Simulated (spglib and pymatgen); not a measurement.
**Ba7Al13 structure problem**

```cif
data_Al13Ba7
_chemical_formula_sum 'Ba7 Al13'
_space_group_name_H-M_alt 'P-3m1'
_space_group_IT_number 164
_space_group_name_Hall '-P 3 2"'
_cell_length_a 6.06075
_cell_length_b 6.06075
_cell_length_c 17.30864
_cell_angle_alpha 90.000
_cell_angle_beta 90.000
_cell_angle_gamma 120.000
loop_
_atom_site_label
_atom_site_type_symbol
_atom_site_symmetry_multiplicity
_atom_site_Wyckoff_symbol
_atom_site_fract_x
_atom_site_fract_y
_atom_site_fract_z
_atom_site_occupancy
Ba1 Ba 2 d 0.66667 0.33333 0.32180 1
Ba2 Ba 2 d 0.66667 0.33333 0.10770 1
Ba3 Ba 2 c 0.00000 0.00000 0.39320 1
Ba4 Ba 1 a 0.00000 0.00000 0.00000 1
Al1 Al 3 f 0.50000 0.50000 0.50000 1
Al2 Al 6 i 0.16160 0.32320 0.21630 1
Al3 Al 2 d 0.33333 0.66667 0.34640 1
Al4 Al 2 d 0.33333 0.66667 0.09980 1
```

Question: List the strongest reflections for Mo Kα radiation (λ = 0.71073 Å).

Answer: Simulated powder pattern, Mo Kα, λ = 0.71073 Å (kinematic, ideal powder, no thermal factors, no anomalous dispersion; the 30 strongest lines at most, above 1 %, up to 2θ = 45°):

```tsv
2θ (°)	d (Å)	I/Imax (%)	hkl
7.06	5.770	8.6	(0003)
8.11	5.023	44	(0 1 -1 1)+(1 0 -1 1)
9.08	4.488	19	(1 0 -1 2)+(0 1 -1 2)
10.50	3.883	17	(1 0 -1 3)+(0 1 -1 3)
12.22	3.339	25	(1 0 -1 4)+(0 1 -1 4)
13.47	3.030	96	(1 1 -2 0)
14.13	2.890	100	(0 1 -1 5)+(1 0 -1 5)
15.22	2.683	36	(1 1 -2 3)
15.74	2.595	32	(2 0 -2 1)+(0 2 -2 1)
16.16	2.528	15	(1 0 -1 6)+(0 1 -1 6)
16.27	2.511	22	(0 2 -2 2)+(2 0 -2 2)
16.46	2.482	39	(1 1 -2 4)
19.57	2.091	20	(2 0 -2 5)+(0 2 -2 5)
20.77	1.971	8.5	(1 2 -3 1)+(2 1 -3 1)
22.70	1.806	7.7	(1 0 -1 9)+(0 1 -1 9)
22.73	1.803	10.0	(2 1 -3 4)+(1 2 -3 4)
23.44	1.750	22	(3 0 -3 0)
23.83	1.721	47	(1 2 -3 5)+(2 1 -3 5)
24.51	1.674	9.7	(3 0 -3 3)+(0 3 -3 3)
24.58	1.669	11	(2 0 -2 8)+(0 2 -2 8)
25.11	1.635	9.1	(2 1 -3 6)+(1 2 -3 6)
25.31	1.622	12	(0 3 -3 4)+(3 0 -3 4)
26.49	1.551	12	(0 2 -2 9)+(2 0 -2 9)
27.13	1.515	25	(2 2 -4 0)
27.35	1.503	11	(1 1 -2 10)
30.71	1.342	23	(3 1 -4 5)+(1 3 -4 5)
36.15	1.145	12	(4 1 -5 0)
36.32	1.140	8.4	(2 2 -4 10)
36.42	1.137	14	(2 3 -5 5)+(3 2 -5 5)
37.50	1.106	7.4	(2 1 -3 13)+(1 2 -3 13)
```

Structure: Materials Project mp-1952, relaxed with DFT. (spglib and pymatgen; tolerance 0.01 Å.)
